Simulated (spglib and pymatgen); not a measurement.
**CsIn$_{3}$ in I-4m2**

```cif
data_Cs6In18
_chemical_formula_sum 'Cs6 In18'
_space_group_name_H-M_alt 'I-4m2'
_space_group_IT_number 119
_space_group_name_Hall 'I -4 -2'
_cell_length_a 7.14329
_cell_length_b 7.14329
_cell_length_c 16.91581
_cell_angle_alpha 90.000
_cell_angle_beta 90.000
_cell_angle_gamma 90.000
loop_
_atom_site_label
_atom_site_type_symbol
_atom_site_symmetry_multiplicity
_atom_site_Wyckoff_symbol
_atom_site_fract_x
_atom_site_fract_y
_atom_site_fract_z
_atom_site_occupancy
Cs1 Cs 2 a 0.00000 0.00000 0.00000 1
Cs2 Cs 4 f 0.00000 0.50000 0.12745 1
In1 In 2 b 0.00000 0.00000 0.50000 1
In2 In 8 i 0.30327 0.00000 0.39097 1
In3 In 8 i 0.20700 0.00000 0.22072 1
```

Question: How many optical modes are there at Γ, of which symmetry, and which show in IR and Raman spectra?

Answer: Point group -42m, 12 atoms in the primitive cell, 36 modes. Γ = 5A1 + 2A2 + 2B1 + 7B2 + 10E. Acoustic: B2 + E. IR active: 6B2 + 9E. Raman active: 5A1 + 2B1 + 6B2 + 9E. Silent: 2A2. (Labels as in phonopy's character tables, standard setting.)

Structure: Materials Project mp-542339, relaxed with DFT. By spglib and pymatgen, symprec 0.01 Å.
